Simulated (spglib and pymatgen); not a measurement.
**Pr4Fe3Si4Ru: a form to analyse**

Here is the system:

```xyz
12
Lattice="4.1396 0.0000 0.0000 0.0000 4.1396 0.0000 0.0000 0.0000 14.1513" Properties=species:S:1:pos:R:3 pbc="T T T"
Pr     2.0698     0.0000     2.2854
Pr     0.0000     2.0698    11.8659
Pr     2.0698     0.0000     9.2762
Pr     0.0000     2.0698     4.8751
Fe     2.0698     2.0698     7.0757
Fe     0.0000     0.0000     0.0000
Fe     0.0000     0.0000     7.0757
Si     2.0698     0.0000     5.9535
Si     0.0000     2.0698     8.1979
Si     2.0698     0.0000    12.9598
Si     0.0000     2.0698     1.1915
Ru     2.0698     2.0698     0.0000
```

Q: Reduce this cell to its standard setting and name the space group.

A: Tetragonal, point group -42m, Pearson symbol tP12; the primitive cell holds 12 atoms. Sites, in one of the equivalent choices of origin:

Space group P-4m2 (No. 115); a = 4.140 Å, b = 4.140 Å, c = 14.151 Å, α = 90.00°, β = 90.00°, γ = 90.00°

```json
[
 {"atom": "Pr", "site": "2g", "symmetry": "2mm.", "x": "0.5000", "y": "0.0000", "z": "0.1615"},
 {"atom": "Pr", "site": "2g", "symmetry": "2mm.", "x": "0.0000", "y": "0.5000", "z": "0.3445"},
 {"atom": "Fe", "site": "1c", "symmetry": "-4m2", "x": "0.5000", "y": "0.5000", "z": "0.5000"},
 {"atom": "Fe", "site": "1a", "symmetry": "-4m2", "x": "0.0000", "y": "0.0000", "z": "0.0000"},
 {"atom": "Fe", "site": "1d", "symmetry": "-4m2", "x": "0.0000", "y": "0.0000", "z": "0.5000"},
 {"atom": "Si", "site": "2g", "symmetry": "2mm.", "x": "0.5000", "y": "0.0000", "z": "0.4207"},
 {"atom": "Si", "site": "2g", "symmetry": "2mm.", "x": "0.0000", "y": "0.5000", "z": "0.0842"},
 {"atom": "Ru", "site": "1b", "symmetry": "-4m2", "x": "0.5000", "y": "0.5000", "z": "0.0000"}
]
```

The structure is the DFT-relaxed one (GGA, GGA+U or r2SCAN) of Materials Project entry mp-1219876. By spglib and pymatgen, symprec 0.01 Å.
